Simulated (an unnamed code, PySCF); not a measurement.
Spin states of Cl2OW (SMILES [O]=[W]([Cl])[Cl]), each relaxed with B3LYP-D3(BJ)/def2-TZVP.
State 1 (charge 0, multiplicity 3):
```xyz
4

W     -0.11496    -0.07410    -0.03445
O     -1.35201    -1.19493    -0.28522
Cl    -0.36427     2.06182    -0.82151
Cl     1.77325    -0.72581     1.08504
```
State 2 (charge 0, multiplicity 1):
```xyz
4

W     -0.040    -0.006    -0.019
O     -1.271    -1.121    -0.268
Cl    -0.471     2.027    -0.862
Cl     1.723    -0.832     1.094
```

Singlets are restricted, other states unrestricted; no spin–orbit coupling, no relativity up to Kr; see below for the cores. The largest T1 diagnostic is 0.028.

Correlated levels freeze the inner cores; with def2 sets outer-core shells near the valence are correlated too.

Codes used: unnamed code (Gaussian basis) for Hartree–Fock, density functionals and correlated methods; PySCF for the dispersion terms. Values without a source in brackets are computed. In def2 rows elements past Kr take small-core potentials, without spin–orbit coupling.

Estimate the energy of the multiplicity-1 state less that of the multiplicity-3 state that PBE-D3(BJ)/def2-TZVPP returns for this input.

14 kJ/mol

The unnamed code is a quantum-chemistry and plane-wave program.
